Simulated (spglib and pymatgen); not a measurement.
Total pair distribution g(r) of the ideal crystal, all pairs weighted alike, broadened by a Gaussian of σ = 0.08 Å:

| r (Å) | g(r) |
|---|---|
| 2.4 | 0.00 |
| 2.5 | 0.12 |
| 2.6 | 1.57 |
| 2.7 | 4.84 |
| 2.8 | 4.41 |
| 2.9 | 1.82 |
| 3.0 | 0.32 |
| 3.1 | 0.02 |
| 3.2 | 0.00 |
| 3.3 | 0.00 |
| 3.4 | 0.00 |
| 3.5 | 0.00 |
| 3.6 | 0.03 |
| 3.7 | 0.49 |
| 3.8 | 2.41 |
| 3.9 | 4.41 |
| 4.0 | 4.08 |
| 4.1 | 1.79 |
| 4.2 | 0.37 |
| 4.3 | 0.03 |
| 4.4 | 0.00 |
| 4.5 | 0.01 |
| 4.6 | 0.15 |
| 4.7 | 0.83 |
| 4.8 | 1.95 |
| 4.9 | 1.88 |
| 5.0 | 0.72 |
| 5.1 | 0.11 |
| 5.2 | 0.01 |
| 5.3 | 0.09 |
| 5.4 | 0.40 |
| 5.5 | 0.83 |
| 5.6 | 0.97 |
| 5.7 | 0.64 |
| 5.8 | 0.23 |
| 5.9 | 0.04 |
| 6.0 | 0.25 |

To which candidate does the pair distribution belong?
A) Li3ErBr6, C2 (No. 5), a = 6.8507 Å, b = 11.8230 Å, c = 6.8332 Å, α = γ = 90.00°, β = 109.64°
B) LiErSe2, R-3m, hexagonal axes (No. 166), a = b = 4.0167 Å, c = 19.3267 Å, α = β = 90.00°, γ = 120.00°
C) LiErGe, P-62m (No. 189), a = b = 6.9721 Å, c = 4.1952 Å, α = β = 90.00°, γ = 120.00°
D) Li2FeBr4, Cmmm (No. 65), a = 7.8882 Å, b = 11.0044 Å, c = 3.8062 Å, α = β = γ = 90.00°

A, Li3ErBr6, C2 (No. 5), a = 6.8507 Å, b = 11.8230 Å, c = 6.8332 Å, α = γ = 90.00°, β = 109.64°

Other candidates: Li2FeBr4, DFT-relaxed, Materials Project mp-22967; LiErSe2, DFT-relaxed, Materials Project mp-15797; LiErGe, DFT-relaxed, Materials Project mp-13474.

Structure: Materials Project mp-1222492, relaxed with DFT. (spglib and pymatgen; tolerance 0.01 Å.)
